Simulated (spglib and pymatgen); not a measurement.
This cell was written in a non-standard basis with a shifted origin.

```
CELL_PARAMETERS angstrom
      0.00000     2.62592    14.85102
      0.00000     0.00000    22.27653
      4.54822     2.62592    -7.42551
ATOMIC_POSITIONS crystal
  Nd 0.03653 0.01256 0.95964
  Nd 0.03653 0.51256 0.45964
  Pr 0.03653 0.51256 0.95964
  Pr 0.03653 0.01256 0.45964
  Sb 0.03653 0.26197 0.45964
  Sb 0.03653 0.26316 0.95964
  Sb 0.03653 0.76197 0.95964
  Sb 0.03653 0.76316 0.45964
```

Question: Reduce this cell to its standard setting and name the space group.

Answer: Trigonal, point group -3m, Pearson symbol hR4; the primitive cell holds 4 atoms. Sites, in one of the equivalent choices of origin:

Space group R-3m, hexagonal axes (No. 166); a = b = 4.5482 Å, c = 22.2765 Å, α = β = 90.00°, γ = 120.00°

| atom | site | symmetry | x | y | z |
|---|---|---|---|---|---|
| Pr | 3b | -3m | 0.0000 | 0.0000 | 0.5000 |
| Nd | 3a | -3m | 0.0000 | 0.0000 | 0.0000 |
| Sb | 6c | 3m | 0.0000 | 0.0000 | 0.2506 |

The structure is the DFT-relaxed one (GGA, GGA+U or r2SCAN) of Materials Project entry mp-1219713. (spglib and pymatgen; tolerance 0.01 Å.)
